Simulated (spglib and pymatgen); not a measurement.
Total pair distribution g(r) of the ideal crystal, all pairs weighted alike, broadened by a Gaussian of σ = 0.08 Å:

(r (Å), g(r)): (1.9, 0.00); (2.0, 0.03); (2.1, 0.50); (2.2, 2.15); (2.3, 3.42); (2.4, 2.23); (2.5, 0.58); (2.6, 0.13); (2.7, 0.88); (2.8, 2.35); (2.9, 1.72); (3.0, 0.58); (3.1, 0.21); (3.2, 0.04); (3.3, 0.00); (3.4, 0.04); (3.5, 0.53); (3.6, 1.80); (3.7, 1.93); (3.8, 1.02); (3.9, 1.32); (4.0, 2.18); (4.1, 1.84); (4.2, 0.83); (4.3, 0.39); (4.4, 0.29); (4.5, 0.44); (4.6, 0.81); (4.7, 1.09); (4.8, 1.34); (4.9, 2.00); (5.0, 1.84); (5.1, 1.03); (5.2, 0.41); (5.3, 0.29); (5.4, 0.81); (5.5, 1.09); (5.6, 0.85); (5.7, 0.52); (5.8, 0.47); (5.9, 0.77); (6.0, 0.93)

Which structure gives this pair distribution?
A) ErSeF, Pnma (No. 62), a = 9.8714 Å, b = 4.0400 Å, c = 18.7041 Å, α = β = γ = 90.00°
B) NaErF4, P4/mmm (No. 123), a = b = 3.7376 Å, c = 5.4109 Å, α = β = γ = 90.00°
C) K2ErF5, Pnma (No. 62), a = 10.6825 Å, b = 7.1578 Å, c = 6.5226 Å, α = β = γ = 90.00°
D) ErPtF7, P2₁/c (No. 14), a = 8.6921 Å, b = 5.3883 Å, c = 11.7876 Å, α = γ = 90.00°, β = 117.53°

A, ErSeF, Pnma (No. 62), a = 9.8714 Å, b = 4.0400 Å, c = 18.7041 Å, α = β = γ = 90.00°

Other candidates: ErPtF7, DFT-relaxed, Materials Project mp-18341; NaErF4, DFT-relaxed, Materials Project mp-1221036; K2ErF5, DFT-relaxed, Materials Project mp-17371.

The structure is the DFT-relaxed one (GGA, GGA+U or r2SCAN) of Materials Project entry mp-27123. By spglib and pymatgen, symprec 0.01 Å.
